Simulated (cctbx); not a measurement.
# Resonant diffraction in MnTl3Co2O6

Space group C2/m (no. 12), a = 5.9790 Å, b = 10.5100 Å, c = 5.9230 Å, α = 90.00°, β = 109.40°, γ = 90.00°.

```
atom  mult.       x       y       z  Ueq (Å²)
 Tl1      2       0       0     1/2    0.0057
 Tl2      4     1/2  0.1625     1/2    0.0050
 Co1      4       0  0.1623       0    0.0131
 Mn1      2     1/2       0       0    0.0086
  O1      4  0.7335       0  0.7748    0.0127
  O2      8  0.2602  0.1593  0.7729    0.0178
```

This is a model crystal, built by substitution and not relaxed, with assumed displacement parameters.

Calculated with cctbx: free-atom f′ and f″ from the Sasaki tables, no fine structure; amplitudes in electrons.

| E (eV) | F 1 3 1 | F 2 0 0 | F 1 3 0 | F 0 4 0 |
| --- | --- | --- | --- | --- |
| 5939 | 551.7 | 441.6 | 289.7 | 41.4 |
| 6289 | 548.9 | 438.7 | 291.0 | 42.5 |
| 6419 | 546.9 | 436.7 | 292.3 | 43.7 |
| 6479 | 545.2 | 435.0 | 293.7 | 45.1 |
| 6509 | 543.7 | 433.5 | 295.0 | 46.3 |
| 6524 | 542.2 | 432.0 | 296.4 | 47.7 |
| 6531 | 540.9 | 430.7 | 297.7 | 49.0 |
| 6535 | 539.5 | 429.3 | 299.1 | 50.4 |
| 6543 | 540.0 | 429.9 | 298.1 | 50.7 |
| 6547 | 541.6 | 431.5 | 296.5 | 49.0 |
| 6554 | 542.9 | 432.9 | 295.1 | 47.6 |
| 6569 | 544.4 | 434.4 | 293.5 | 46.0 |
| 6599 | 545.8 | 435.7 | 292.0 | 44.4 |
| 6689 | 547.3 | 437.3 | 290.0 | 42.1 |
| 6939 | 547.9 | 437.8 | 288.1 | 39.3 |

**Question.** Which edge is crossed, and why do the reflections move as they do?

The K edge of Mn. The edge is at 6539 eV. f′ of Mn falls from -3.7 e at 6419 eV to -7.3 e at 4 eV below it, and f″ steps from 0.46 to 3.95 e across it. Over that approach |F| changes by -1 % (1 3 1), -2 % (2 0 0), +2 % (1 3 0) and +15 % (0 4 0): a reflection falls where Mn scatters in phase with the total and rises where it scatters against it; it hardly moves where the Mn term is small or cancels by symmetry. Above the edge the larger f″ enters the imaginary part, where it can add to or cancel the other atoms' f″. The structure is centrosymmetric, so Friedel mates stay equal.

The run (cctbx, resonant scattering, MnTl3Co2O6) took 0.45 s on 1 thread of Arm Neoverse N1, shared host.

[Logs are printed without paths, hosts, clocks, repeated set-up lines and the standing remarks that a program may print on its own settings, such as how far it seeks lower states.]
